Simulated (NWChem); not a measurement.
# C2H4BFO2; SMILES OB(O)/C=C\F

```xyz
10

O     -0.3256     2.2592    -0.0032
B      0.0534     0.9429     0.0007
O      1.3957     0.7041     0.0026
C     -1.0167    -0.2165     0.0028
C     -0.7355    -1.5170     0.0007
F      0.5456    -1.9776    -0.0030
H     -1.2851     2.3674    -0.0046
H      1.5787    -0.2460     0.0041
H     -2.0842     0.0048     0.0061
H     -1.4341    -2.3487     0.0016
```
Atoms are numbered in this order, from 1.

Program: NWChem. Medium grid unless said otherwise, to which SCAN and Minnesota functionals are sensitive. All runs use the structure optimised with B3LYP/6-31G* (spherical d). Total energies of different functionals are on different scales.

```tsv
level	energy (Ha)	highest occupied level (eV)	orbital gap (eV)	dipole (D)
PBE/def2-TZVP	-353.6080	-6.91	5.00	3.60
B3LYP/def2-TZVP	-354.0107	-7.96	6.74	3.83
PBE0/def2-TZVP	-353.6167	-8.20	7.21	3.82
CAM-B3LYP/def2-TZVP	-353.8768	-9.58	___	3.94
LDA (Slater exchange, VWN5)/def2-TZVP	-351.3140	-7.14	4.95	3.74
M06-2X/def2-TZVP	-353.8716	-9.53	9.44	3.94
```

### Question
Fill in the missing entries.

### Answer

- CAM-B3LYP/def2-TZVP, orbital gap (eV): 9.71
